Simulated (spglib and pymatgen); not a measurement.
Input:

```
CELL_PARAMETERS angstrom
      3.40963     0.00000     0.00000
      0.00000     3.40963     0.00000
      0.00000     0.00000     3.40963
ATOMIC_POSITIONS crystal
  Lu 0.00000 0.00000 0.00000
  Pd 0.50000 0.50000 0.50000
```

**Question.** Determine the space group and list the independent atoms.

**Answer.** Cubic, point group m-3m, Pearson symbol cP2, CsCl type structure; the primitive cell holds 2 atoms. Sites, in one of the equivalent choices of origin:

Space group Pm-3m (No. 221); a = 3.410 Å, b = 3.410 Å, c = 3.410 Å, α = 90.00°, β = 90.00°, γ = 90.00°

| atom | site | symmetry | x | y | z |
|---|---|---|---|---|---|
| Lu | 1a | m-3m | 0.0000 | 0.0000 | 0.0000 |
| Pd | 1b | m-3m | 0.5000 | 0.5000 | 0.5000 |

The structure is the DFT-relaxed one (GGA, GGA+U or r2SCAN) of Materials Project entry mp-2205. Worked out with spglib and pymatgen to 0.01 Å.
